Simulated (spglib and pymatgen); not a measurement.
Space group C2/c (No. 15); a = 8.990 Å, b = 6.429 Å, c = 7.788 Å, α = γ = 90.00°, β = 115.84°

```tsv
atom	site	symmetry	x	y	z
Ca	4e	2	0.0000	0.4546	0.2500
Mn	4a	-1	0.0000	0.0000	0.0000
F	4e	2	0.0000	0.0931	0.2500
F	8f	1	0.2243	0.0163	0.6161
F	8f	1	0.4895	0.2018	0.0315
```

Q: Compute the powder pattern for Cu Kα radiation (λ = 1.54184 Å).

A: Simulated powder pattern, Cu Kα, λ = 1.54184 Å (kinematic, ideal powder, no thermal factors, no anomalous dispersion; the 30 strongest lines at most, above 1 %, up to 2θ = 90°):

```
2θ (°)  d (Å)  I/Imax (%)          hkl
------  -----  ----------  -----------
17.62   5.033          16        (110)
18.71   4.743         5.1     (-1 1 1)
21.97   4.046         100        (200)
25.35   3.513         6.5     (-2 0 2)
25.41   3.505         5.9        (002)
26.77   3.331          99     (-1 1 2)
27.75   3.214          42        (020)
37.80   2.380         7.4     (-1 1 3)
41.02   2.201         5.1     (-3 1 3)
43.70   2.071         7.6        (130)
44.19   2.050         8.0     (-1 3 1)
44.81   2.023          32        (400)
46.65   1.947          26     (-2 0 4)
47.11   1.929         5.4  (131)+(113)
48.49   1.877          32     (-1 3 2)
52.07   1.757         5.9     (-4 0 4)
52.20   1.752         6.5        (004)
52.90   1.731          11     (-5 1 2)
53.02   1.727          11        (312)
53.53   1.712          10        (420)
53.80   1.704         6.4     (-3 3 2)
53.86   1.702         6.7        (132)
55.15   1.665          13     (-2 2 4)
57.33   1.607         4.8        (040)
66.56   1.405         5.9     (-6 0 4)
66.78   1.401         7.3        (204)
68.09   1.377         8.1     (-5 3 2)
68.20   1.375         9.1        (332)
73.58   1.287         4.5     (-6 2 4)
74.58   1.272         4.5     (-3 1 6)
```

Coordinates from mp-557426 of the Materials Project (computed, not measured). Worked out with spglib and pymatgen to 0.01 Å.
